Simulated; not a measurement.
DFT, PBE, plane waves, the program's default PAW files: Al(111) slab of 8 layers, 1x1, C adatom, atoms displaced (Al8C), unrelaxed, 9 atoms. Basis and mesh were picked for this test and aren't claimed converged.

```yaml
cell: 2.86, 2.86, 37.97 Å; 90, 90, 60°
distance_to_the_nearest_atom: 2.06 to 2.86 Å
task: single point
k mesh: 10×10×1
hamiltonian.xc: pbe
kind_of_files: paw
scf.occupations.method: fermi_dirac
scf.occupations.width: 0.1 eV
scf.initial_density.chi_scale: 0.1
output.forces: true
binding of workers (--pin): off
k-point pools (--kpoint-pools): 1
memory maximum (--max-ram): 8GiB
accuracy: medium (default)
basis.precision: auto (default)
basis.xc_grid: 2 (default)
scf.eigensolver.kind: auto (default)
scf.convergence.dr2_threshold: 1e-07 (default)
scf.lower_state_search: light (default)
k-points after symmetry: 52
bands_at_the_start: 23
electrons: 28
plane waves at Γ: 5275
cutoff (eV): 420
FFT grid: 20×20×256
symmetry_operations: 1
```

One run each.

All on 4 threads. Base settings, kept where nothing else is said: scf.mixing.algorithm = auto (default), scf.mixing.preconditioner = auto (default) (scf.mixing.beta not set). The settings tried:
- scf.mixing.algorithm = anderson
- the base settings
- scf.mixing.algorithm = broyden, scf.mixing.preconditioner = none
- scf.mixing.preconditioner = kerker
- scf.mixing.algorithm = broyden, scf.mixing.beta = 0.3
- scf.mixing.algorithm = broyden, scf.mixing.beta = 0.1
- scf.mixing.algorithm = broyden, scf.mixing.preconditioner = kerker
- scf.mixing.algorithm = msr1
- scf.mixing.preconditioner = local_kerker
- scf.mixing.preconditioner = ldos
- scf.mixing.preconditioner = none
- scf.mixing.preconditioner = kerker_dos
- scf.mixing.algorithm = broyden

Question: Predict which of these converge in the fewest SCF iterations (all cycles of the run, searches included).

Answer: Fewest SCF iterations (all cycles of the run, searches included), with those close behind: the base settings (28); scf.mixing.algorithm = msr1 (28); scf.mixing.preconditioner = ldos (28); scf.mixing.algorithm = broyden, scf.mixing.beta = 0.3 (29). Most among those that reach the base run's result: scf.mixing.algorithm = broyden, scf.mixing.preconditioner = kerker (61). All converged.

```
setting                                                             SCF iterations (all cycles of the run, searches included)  applications of H to a band        end
------------------------------------------------------------------  ---------------------------------------------------------  ---------------------------  ---------
the base settings                                                                                                          28                       348723  converged
scf.mixing.algorithm = msr1                                                                                                28                       348723  converged
scf.mixing.preconditioner = ldos                                                                                           28                       348723  converged
scf.mixing.algorithm = broyden, scf.mixing.beta = 0.3                                                                      29                       224497  converged
scf.mixing.preconditioner = local_kerker                                                                                   38                       297244  converged
scf.mixing.algorithm = broyden                                                                                             39                       683241  converged
scf.mixing.preconditioner = kerker_dos                                                                                     41                       126162  converged
scf.mixing.algorithm = broyden, scf.mixing.preconditioner = none                                                           42                      1411907  converged
scf.mixing.preconditioner = kerker                                                                                         44                       159592  converged
scf.mixing.algorithm = broyden, scf.mixing.beta = 0.1                                                                      44                       256063  converged
scf.mixing.preconditioner = none                                                                                           45                       410095  converged
scf.mixing.algorithm = anderson                                                                                            52                      1117580  converged
scf.mixing.algorithm = broyden, scf.mixing.preconditioner = kerker                                                         61                       205740  converged
```

10 planned settings were not run, for want of time.

Keys are those of the program.
